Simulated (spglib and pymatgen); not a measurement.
# BaSn3Pt: one structure

This cell was written in a non-standard basis with a shifted origin.

```yaml
crystal:
  lattice:
    - [2.46682, -2.46682, 5.60840]
    - [7.40048, -2.46682, -5.60840]
    - [2.46682, 2.46682, -5.60840]
  atoms:
    - { symbol: Ba, position: [0.36931, 0.30282, 0.38626] }
    - { symbol: Pt, position: [0.06395, 0.95550, 0.73358] }
    - { symbol: Sn, position: [0.36681, 0.55407, 0.63501] }
    - { symbol: Sn, position: [0.53745, 0.71875, 0.97033] }
    - { symbol: Sn, position: [0.36681, 0.05407, 0.13501] }
```

### Question
What is the symmetry of this crystal? Give space group, standard cell and sites.

### Answer
Tetragonal, point group 4mm, Pearson symbol tI10; the primitive cell holds 5 atoms. Sites, in one of the equivalent choices of origin:

Space group I4mm (No. 107); a = b = 4.934 Å, c = 11.217 Å, α = β = γ = 90.00°

```csv
atom,site,symmetry,x,y,z
Ba,2a,4mm,0.0000,0.0000,0.9984
Sn,4b,2mm.,0.0000,0.5000,0.2472
Sn,2a,4mm,0.0000,0.0000,0.5825
Pt,2a,4mm,0.0000,0.0000,0.3457
```

Coordinates from mp-30433 of the Materials Project (computed, not measured). (spglib and pymatgen; tolerance 0.01 Å.)
